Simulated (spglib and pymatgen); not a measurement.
TlBF$_{4}$ in Pnma

Space group Pnma (No. 62); a = 9.073 Å, b = 5.539 Å, c = 7.253 Å, α = 90.00°, β = 90.00°, γ = 90.00°

```json
[
 {"atom": "Tl", "site": "4c", "symmetry": ".m.", "x": "0.1853", "y": "0.2500", "z": "0.1630"},
 {"atom": "B", "site": "4c", "symmetry": ".m.", "x": "0.0619", "y": "0.2500", "z": "0.6924"},
 {"atom": "F", "site": "8d", "symmetry": "1", "x": "0.0766", "y": "0.0429", "z": "0.8056"},
 {"atom": "F", "site": "4c", "symmetry": ".m.", "x": "0.1752", "y": "0.2500", "z": "0.5603"},
 {"atom": "F", "site": "4c", "symmetry": ".m.", "x": "0.0770", "y": "0.7500", "z": "0.3908"}
]
```

List all atoms of the conventional cell.

24 atoms, in fractional coordinates:

```csv
atom,x,y,z
Tl,0.1853,0.2500,0.1630
Tl,0.3147,0.7500,0.6630
Tl,0.6853,0.2500,0.3370
Tl,0.8147,0.7500,0.8370
B,0.0619,0.2500,0.6924
B,0.4381,0.7500,0.1924
B,0.5619,0.2500,0.8076
B,0.9381,0.7500,0.3076
F,0.0766,0.0429,0.8056
F,0.0766,0.4571,0.8056
F,0.4234,0.5429,0.3056
F,0.4234,0.9571,0.3056
F,0.5766,0.0429,0.6944
F,0.5766,0.4571,0.6944
F,0.9234,0.5429,0.1944
F,0.9234,0.9571,0.1944
F,0.1752,0.2500,0.5603
F,0.3248,0.7500,0.0603
F,0.6752,0.2500,0.9397
F,0.8248,0.7500,0.4397
F,0.0770,0.7500,0.3908
F,0.4230,0.2500,0.8908
F,0.5770,0.7500,0.1092
F,0.9230,0.2500,0.6092
```

Structure: Materials Project mp-30548, relaxed with DFT. By spglib and pymatgen, symprec 0.01 Å.
